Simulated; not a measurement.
Cartesian coordinates (Å):
SMILES: C[O][Ge]([O]C)([O]C)[O]C
```xyz
21

C     -0.9062     2.1815    -1.4258
O     -0.1774     1.7151    -0.3150
Ge     0.0004    -0.0004     0.0001
O      1.2351    -0.1560     1.2351
C      2.4283     0.5889     1.1723
O      0.3727    -0.7550    -1.5380
C      0.3338    -2.1539    -1.6933
O     -1.4291    -0.8055     0.6184
C     -1.8560    -0.6163     1.9467
H     -0.6213     1.6627    -2.3568
H     -1.9946     2.0605    -1.2809
H     -0.6953     3.2550    -1.5465
H      2.2409     1.6567     0.9680
H      3.1115     0.2021     0.3952
H      2.9356     0.5041     2.1455
H     -0.5907    -2.5920    -1.2805
H      0.3759    -2.3795    -2.7698
H      1.1964    -2.6436    -1.2070
H     -1.0294    -0.7291     2.6686
H     -2.6207    -1.3755     2.1712
H     -2.3098     0.3802     2.0926
```
Charge 0, spin multiplicity 1.

Computed with frozen-core CCSD(T)/cc-pVDZ // PBE0-D3(BJ)/def2-SVP.

The HF energy is -2533.31998 Ha and the MP2 correlation energy comes out as -1.42308 Ha.

Question: Estimate the CCSD correlation energy, the (T) correction, the total energy and the T1 diagnostic.

Answer: 
* **CCSD correlation energy**: -1.50114 Ha
* **(T) correction**: -0.04041 Ha
* **CCSD(T) total energy**: -2534.86152 Ha
* **T1 diagnostic**: 0.011
